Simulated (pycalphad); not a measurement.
An equivalent pycalphad script:

```python
from pycalphad import Database, equilibrium, calculate, variables as v
import numpy as np
db = Database('COST507.tdb')
comps = ['AL', 'TI', 'VA']
phases = ['AL11TI5', 'AL2TI', 'AL3M_D022', 'ALM_D019', 'ALTI', 'BCC_A2', 'FCC_A1', 'HCP_A3', 'LIQUID']
eq = equilibrium(db, comps, phases, {v.X('TI'): 0.0141, v.T: np.arange(1850, 499, -75), v.P: 101325, v.N: 1}, output=['HM', 'SM'])
```

Source of the numbers: pycalphad with the COST 507 light-alloy database (1999); pressure 1 atm. These are 1990s assessments: newer ones move some temperatures and phases. Phase fractions are per mole of atoms. Diffusion is slow at the low end, where real alloys seldom reach equilibrium.

Results at three of the temperatures:

```
T = 1700.00 K, P = 101325 Pa, N = 1 mol of atoms
G = -102006 J/mol, H = 51869 J/mol, S = 90.51 J/(mol K)  (SER reference)
chemical potentials (J/mol): Al -100822, Ti -184777
phase             fraction      x(Al)      x(Ti)
LIQUID              1.0000     0.9859     0.0141
```

```
T = 1325.00 K, P = 101325 Pa, N = 1 mol of atoms
G = -69491 J/mol, H = 39920 J/mol, S = 82.57 J/(mol K)  (SER reference)
chemical potentials (J/mol): Al -68276, Ti -154409
phase             fraction      x(Al)      x(Ti)
LIQUID              1.0000     0.9859     0.0141
```

```
T = 500.00 K, P = 101325 Pa, N = 1 mol of atoms
G = -17375 J/mol, H = 3163 J/mol, S = 41.07 J/(mol K)  (SER reference)
chemical potentials (J/mol): Al -15579, Ti -142921
phase             fraction      x(Al)      x(Ti)
FCC_A1              0.9440     0.9999   0.000119
AL3M_D022           0.0560     0.7500     0.2500
```

Changes of the phase set, refined by bisection:

```
T (K)         phases above        phases below
------  ------------------  ------------------
1256.3              liquid  AL3M_D022 + liquid
938.0   AL3M_D022 + liquid     AL3M_D022 + fcc
```

Database names, with the compositions (at.%) that they take in these runs: AL3M_D022: Al 75 Ti 25. FCC_A1 is fcc.
